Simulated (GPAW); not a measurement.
Worked example: self-consistent single point of a (001) slab of MgO (cut from a parent of space group no. 225; 8 atoms in the cell) in GPAW

Method of the run: PBE, LCAO dzp, GPAW PAW datasets PBE (gpaw-data 1.0.1) run with GPAW 25.7.0.

The input file:

```python
from ase import Atoms
from gpaw import GPAW

atoms = Atoms(['Mg', 'Mg', 'Mg', 'Mg', 'O', 'O', 'O', 'O'],
              cell=[[2.967989, 0.000000, 0.000000],
                    [-2.967989, 2.967989, 0.000000],
                    [0.000000, 0.000000, 20.295982]],
              scaled_positions=[[0.000000, 0.000000, 0.448300],
                                [0.000000, 0.500000, 0.344896],
                                [0.000000, 0.000000, 0.655104],
                                [0.000000, 0.500000, 0.551705],
                                [0.000000, 0.500000, 0.448300],
                                [0.000000, 0.000000, 0.344896],
                                [0.000000, 0.500000, 0.655104],
                                [0.000000, 0.000000, 0.551705]],
              pbc=True)

calc = GPAW(mode='lcao',
            h=0.2,
            basis='dzp',
            xc='PBE',
            kpts=(5, 5, 1),
            occupations={'name': 'fermi-dirac', 'width': 0.02},
            symmetry={'symmorphic': False, 'tolerance': 0.0005},
            maxiter=100,
            txt='-')

atoms.calc = calc

energy = atoms.get_potential_energy()
print('Energy (eV):', round(energy, 6))
forces = atoms.get_forces()
print('Forces (eV/Ang):')
print(forces.round(5))
```

The program printed (abridged):

```
Input parameters:
  basis: dzp
  h: 0.2
  kpts: [5 5 1]
  maxiter: 100
  mode: lcao
  occupations: {name: fermi-dirac,
                width: 0.02}
  symmetry: {symmorphic: False,
             tolerance: 0.0005}
  xc: PBE

species:
  Mg:
    name: Magnesium
    Z: 12.0
    valence: 10
    core: 2
    charge: 0.0
    file: Mg.PBE.gz

    # LCAO basis set for Mg:
    #   Name: dzp
    #   File: Mg.dzp.basis.gz
    #   Number of radial functions: 9
    #   Number of spherical harmonics: 19
    #     l=0, rc=2.7969 Bohr: 2s-sz confined orbital
    #     l=0, rc=9.2344 Bohr: 3s-sz confined orbital
    #     l=1, rc=3.1406 Bohr: 2p-sz confined orbital
    #     l=1, rc=12.7188 Bohr: 3p-sz confined orbital
    #     l=0, rc=1.8125 Bohr: 2s-dz split-valence wave
    #     l=0, rc=5.5156 Bohr: 3s-dz split-valence wave
    #     l=1, rc=2.0938 Bohr: 2p-dz split-valence wave
    #     l=1, rc=7.7969 Bohr: 3p-dz split-valence wave
    #     l=1, rc=9.2344 Bohr: p-type Gaussian polarization
    #   Number of RI-basis functions 0

  O:
    name: Oxygen
    Z: 8.0
    valence: 6
    core: 2
    charge: 0.0
    file: O.PBE.gz

    # LCAO basis set for O:
    #   Name: dzp
    #   File: O.dzp.basis.gz
    #   Number of radial functions: 5
    #   Number of spherical harmonics: 13
    #     l=0, rc=4.3438 Bohr: 2s-sz confined orbital
    #     l=1, rc=5.3906 Bohr: 2p-sz confined orbital
    #     l=0, rc=2.2969 Bohr: 2s-dz split-valence wave
    #     l=1, rc=2.8906 Bohr: 2p-dz split-valence wave
    #     l=2, rc=5.3906 Bohr: d-type Gaussian polarization
    #   Number of RI-basis functions 0

Reference energy: -29961.988759  # eV

Spin-paired calculation

site-packages/gpaw/utilities/gpts.py:44: UserWarning: Initial realspace grid (12,16,100) inconsistent with symmetries.
site-packages/gpaw/utilities/gpts.py:71: UserWarning: Using symmetrized grid: (16,16,100).

  warnings.warn('Using symmetrized grid: ({},{},{}).\n'.format(*N_c))
Convergence criteria:
 Maximum [total energy] change in last 3 cyles: 0.0005 eV / valence electron
 Maximum integral of absolute [dens]ity change: 0.0001 electrons / valence electron
 Maximum integral of absolute [eigenst]ate change: 4e-08 eV^2 / valence electron
 Maximum number of scf [iter]ations: 100

Symmetries present (total): 8
Symmetries with fractional translations: 4
25 k-points: 5 x 5 x 1 Monkhorst-Pack grid
9 k-points in the irreducible part of the Brillouin zone
       k-points in crystal coordinates                weights
   0:     0.00000000    0.00000000    0.00000000          1/25
   1:     0.20000000   -0.40000000    0.00000000          2/25
   2:     0.20000000   -0.20000000    0.00000000          4/25
   3:     0.20000000    0.00000000    0.00000000          2/25
   4:     0.40000000   -0.40000000    0.00000000          4/25
   5:     0.40000000   -0.20000000    0.00000000          4/25
   6:     0.40000000    0.00000000    0.00000000          2/25
   7:     0.40000000    0.20000000    0.00000000          2/25
   8:     0.40000000    0.40000000    0.00000000          4/25

Wave functions: LCAO
  Diagonalizer: Serial LAPACK
  Atomic Correction: dense with blas
  Data-type: complex

Occupation numbers: Fermi-Dirac:
  width: 0.0200  # eV

Eigensolver
   LCAO using direct dense diagonalizer

Densities:
  Coarse grid: 16*16*100 grid
  Fine grid: 32*32*200 grid
  Total Charge: 0.000000

Density mixing:
  Method: separate
  Backend: pulay
  Linear mixing parameter: 0.05
  old densities: 5
  Damping of long wavelength oscillations: 50

Hamiltonian:
  XC and Coulomb potentials evaluated on a 32*32*200 grid
  Interpolation: tri-quintic (5. degree polynomial)
  Poisson solver: FastPoissonSolver using
    Stencil: 8*3+1=25 point O(h^6) finite-difference Laplacian
    FFT axes: [np.int64(0), np.int64(1), np.int64(2)]
    FST axes: []

XC parameters: PBE with 2 nearest neighbor stencil

Number of atoms: 8
Number of atomic orbitals: 128
Number of bands in calculation: 43
Number of valence electrons: 64
Bands to converge: occupied

Density initialized from atomic densities

        O Mg

        Mg
          O

        O
          Mg

        MgO

Atomic positions and initial magnetic moments

Positions:
   0 Mg     0.000000    0.000000    9.098689    ( 0.0000,  0.0000,  0.0000)
   1 Mg    -1.483995    1.483995    7.000003    ( 0.0000,  0.0000,  0.0000)
   2 Mg     0.000000    0.000000   13.295979    ( 0.0000,  0.0000,  0.0000)
   3 Mg    -1.483995    1.483995   11.197395    ( 0.0000,  0.0000,  0.0000)
   4 O     -1.483995    1.483995    9.098689    ( 0.0000,  0.0000,  0.0000)
   5 O      0.000000    0.000000    7.000003    ( 0.0000,  0.0000,  0.0000)
   6 O     -1.483995    1.483995   13.295979    ( 0.0000,  0.0000,  0.0000)
   7 O      0.000000    0.000000   11.197395    ( 0.0000,  0.0000,  0.0000)

Unit cell:
           periodic     x           y           z      points  spacing
  1. axis:    yes    2.967989    0.000000    0.000000    16     0.1312
  2. axis:    yes   -2.967989    2.967989    0.000000    16     0.1855
  3. axis:    yes    0.000000    0.000000   20.295982   100     0.2030

  Lengths:   2.967989   4.197370  20.295982
  Angles:   90.000000  90.000000 135.000000

Effective grid spacing dv^(1/3) = 0.1911

     iter     time        total  log10-change:
                         energy   eigst   dens
iter:   1 --:--:--   -47.414378        c
iter:   2 --:--:--   -46.520943        c -1.10
iter:   3 --:--:--   -44.098912        c -1.14
iter:   4 --:--:--   -44.513370        c -1.45
iter:   5 --:--:--   -44.110337        c -1.48
iter:   6 --:--:--   -44.119133        c -2.43
iter:   7 --:--:--   -44.100846c       c -2.29
iter:   8 --:--:--   -44.100077c       c -3.00
iter:   9 --:--:--   -44.099838c       c -3.28
iter:  10 --:--:--   -44.099793c       c -3.61
iter:  11 --:--:--   -44.099787c       c -3.72
iter:  12 --:--:--   -44.099771c       c -3.75
iter:  13 --:--:--   -44.099771c       c -4.41c

Converged after 13 iterations.

Dipole moment: (-1.532104, -3.387567, 0.000860) |e|*Ang

Energy contributions relative to reference atoms: (reference = -29961.988759)

Kinetic:        +61.046681
Potential:      -51.736140
External:        +0.000000
XC:             -55.835595
Entropy (-ST):   -0.000000
Local:           +2.425282
SIC:             +0.000000
--------------------------
Free energy:    -44.099771
Extrapolated:   -44.099771

Showing only first 2 kpts
 Kpt  Band  Eigenvalues  Occupancy
  0    30     -0.80225    2.00000
  0    31     -0.76691    2.00000
  0    32      2.69996    0.00000
  0    33      2.98681    0.00000

  1    30     -1.10526    2.00000
  1    31     -1.03736    2.00000
  1    32      4.25133    0.00000
  1    33      4.26401    0.00000

Fermi level: -0.05455

Gap: 3.467 eV
Transition (v -> c):
  (s=0, k=0, n=31, [0.00, 0.00, 0.00]) -> (s=0, k=0, n=32, [0.00, 0.00, 0.00])
No difference between direct/indirect transitions
Energy (eV): -44.099771

Forces in eV/Ang:
  0 Mg    0.00000    0.00000    0.02344
  1 Mg    0.00000    0.00000    0.08999
  2 Mg    0.00000    0.00000   -0.08999
  3 Mg    0.00000    0.00000   -0.02344
  4 O     0.00000    0.00000   -0.07129
  5 O     0.00000    0.00000   -0.60505
  6 O     0.00000    0.00000    0.60505
  7 O     0.00000    0.00000    0.07129
```

The run converged in 13 iterations.

The starting cell has typed, rounded lattice constants, without a prior relaxation at this level. The slab is cut from that crystal, and its faces are unrelaxed. Its lattice was rescaled by up to half a per cent. Spin polarisation is off, though cut faces can carry moments; a gap of a slab can lie between surface states. Values carry the incompleteness of an atom-centred basis.

Cost on one core of a shared machine: roughly 3 min.
